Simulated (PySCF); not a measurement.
Gas-phase reaction: 2 H₃SiOH + 2 SiH₃F = SiF₂(OH)₂ + 3 SiH₄

Method: PySCF energies plus ideal-gas RRHO corrections (1 bar). † marks an energy on the PBE0/def2-TZVP geometry and frequencies; other levels use their own. MP2 freezes the core. 6-31G* has spherical d functions here. All species are closed-shell singlets. B3LYP is the form with VWN-RPA correlation. No R ln 2 is added for the mirror-image form of SiF₂(OH)₂. H₃SiOH, SiF₂(OH)₂: computed as isolated molecules; such fragments, hydroxides, amides, oligomers or adducts are transient or little studied in the gas. MP2 isn't extrapolated to the basis-set limit; its ΔH°(298 K) is -112.5 kJ in def2-SVP and -101.2 kJ in def2-TZVPP. The harmonic model lacks anharmonicity and excited electronic states, which grow with temperature; levels with a mode under 35 cm⁻¹ are left out. Internal rotation in H₃SiOH, SiF₂(OH)₂ is treated as a harmonic vibration of one conformer, which makes the entropy rough.

ΔH° and ΔS° at 298 K: B3LYP/6-31G* -120 kJ, -49 J/K; MP2/def2-TZVPP† -101 kJ, -53 J/K; PBE/def2-SVP -115 kJ, -48 J/K.

With the heat capacities included, give log10 K (1 bar) at 600, 800, 1200, 1600, 2500 K from B3LYP/6-31G*, MP2/def2-TZVPP†, PBE/def2-SVP.


| T (K) | B3LYP/6-31G* | MP2/def2-TZVPP† | PBE/def2-SVP |
|---|---|---|---|
| 600 | 8.0 | 6.1 | 7.6 |
| 800 | 5.5 | 4.0 | 5.2 |
| 1200 | 3.0 | 1.9 | 2.8 |
| 1600 | 1.7 | 0.8 | 1.6 |
| 2500 | 0.3 | -0.3 | 0.3 |
